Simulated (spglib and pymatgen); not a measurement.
BaF$_{3}$ in I4/mmm

Space group I4/mmm (No. 139); a = 4.245 Å, b = 4.245 Å, c = 6.839 Å, α = 90.00°, β = 90.00°, γ = 90.00°

| atom | site | symmetry | x | y | z |
|---|---|---|---|---|---|
| Ba | 2a | 4/mmm | 0.0000 | 0.0000 | 0.0000 |
| F | 4d | -4m2 | 0.0000 | 0.5000 | 0.2500 |
| F | 2b | 4/mmm | 0.0000 | 0.0000 | 0.5000 |

What layers does a cut along (100) meet, and what is the surface unit cell?

Surface mesh 4.245 Å × 6.839 Å, angle 90.0°, area 29.03 Å². The stacking repeats (up to a lateral shift) every 2.122 Å. Layers (atoms within 0.1 Å grouped), per mesh:

```tsv
layer	height (Å)	atoms	gap to next (Å)
1	0.00	Ba F3	2.12
```

Structure: Materials Project mp-1183303, relaxed with DFT. (spglib and pymatgen; tolerance 0.01 Å.)
